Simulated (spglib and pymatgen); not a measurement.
```
CELL_PARAMETERS angstrom
      4.70367     0.00000     0.00000
      0.00000     8.70130     0.00000
     -1.02239     0.00000     9.04055
ATOMIC_POSITIONS crystal
  Li 0.00000 0.00000 0.00000
  Li 0.00000 0.50000 0.00000
  Fe 0.96650 0.06860 0.66620
  Fe 0.03350 0.93140 0.33380
  Fe 0.03350 0.56860 0.33380
  Fe 0.96650 0.43140 0.66620
  P  0.66810 0.25000 0.17670
  P  0.33190 0.75000 0.82330
  P  0.60160 0.75000 0.53470
  P  0.39840 0.25000 0.46530
  P  0.54120 0.25000 0.85760
  P  0.45880 0.75000 0.14240
  O  0.28380 0.60300 0.15710
  O  0.71620 0.39700 0.84290
  O  0.71620 0.10300 0.84290
  O  0.28380 0.89700 0.15710
  O  0.83650 0.39830 0.18370
  O  0.16350 0.60170 0.81630
  O  0.16350 0.89830 0.81630
  O  0.83650 0.10170 0.18370
  O  0.43560 0.25000 0.29010
  O  0.56440 0.75000 0.70990
  O  0.44990 0.25000 0.02670
  O  0.55010 0.75000 0.97330
  O  0.75170 0.75000 0.23450
  O  0.24830 0.25000 0.76550
  O  0.30340 0.75000 0.44860
  O  0.69660 0.25000 0.55140
  O  0.77160 0.60210 0.51270
  O  0.22840 0.39790 0.48730
  O  0.22840 0.10210 0.48730
  O  0.77160 0.89790 0.51270
```

### Question
Determine the space group and list the independent atoms.

### Answer
Monoclinic, point group 2/m, Pearson symbol mP32; the primitive cell holds 32 atoms. Sites, in one of the equivalent choices of origin:

Space group P2₁/m (No. 11); a = 4.7037 Å, b = 8.7013 Å, c = 9.0982 Å, α = γ = 90.00°, β = 96.45°

| atom | site | symmetry | x | y | z |
|---|---|---|---|---|---|
| Li | 2a | -1 | 0.0000 | 0.0000 | 0.0000 |
| Fe | 4f | 1 | 0.0335 | 0.5686 | 0.3338 |
| P | 2e | m | 0.6681 | 0.2500 | 0.1767 |
| P | 2e | m | 0.3984 | 0.2500 | 0.4653 |
| P | 2e | m | 0.4588 | 0.7500 | 0.1424 |
| O | 4f | 1 | 0.2838 | 0.6030 | 0.1571 |
| O | 4f | 1 | 0.8365 | 0.1017 | 0.1837 |
| O | 2e | m | 0.4356 | 0.2500 | 0.2901 |
| O | 2e | m | 0.4499 | 0.2500 | 0.0267 |
| O | 2e | m | 0.2483 | 0.2500 | 0.7655 |
| O | 2e | m | 0.6966 | 0.2500 | 0.5514 |
| O | 4f | 1 | 0.2284 | 0.1021 | 0.4873 |

Structure: Materials Project mp-27007, relaxed with DFT. Worked out with spglib and pymatgen to 0.01 Å.
